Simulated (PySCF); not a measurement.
BH3Na, charge -1. Atoms are numbered in the order given.

```xyz
5

B      0.0000     0.0000    -1.7029
Na     0.0000     0.0000     1.2597
H      1.0367    -0.5985    -1.7808
H      0.0000     1.1971    -1.7808
H     -1.0367    -0.5985    -1.7808
```
Charge -1, spin multiplicity 1.

Geometry optimised at B3LYP-D3(BJ)/def2-TZVPD.

Method: HF/def2-TZVPD in PySCF.

Symmetry labels are those of the subgroup Cs that the program uses (full group C3v).

Q: List the valence orbital energies around the gap with their symmetry. (An estimate is asked for; the answer gives what the named calculation found.)

A: 
| orbital | symmetry | energy (eV) |
|---|---|---|
| HOMO−7 | A' | -71.40 |
| HOMO−6 | A' | -36.58 |
| HOMO−5 | A' | -36.57 |
| HOMO−4 | A" | -36.57 |
| HOMO−3 | A' | -14.99 |
| HOMO−2 | A" | -9.31 |
| HOMO−1 | A' | -9.31 |
| HOMO | A' | -0.23 |
| LUMO | A' | 2.94 |
| LUMO+1 | A' | 2.95 |
| LUMO+2 | A" | 2.95 |
| LUMO+3 | A' | 3.90 |
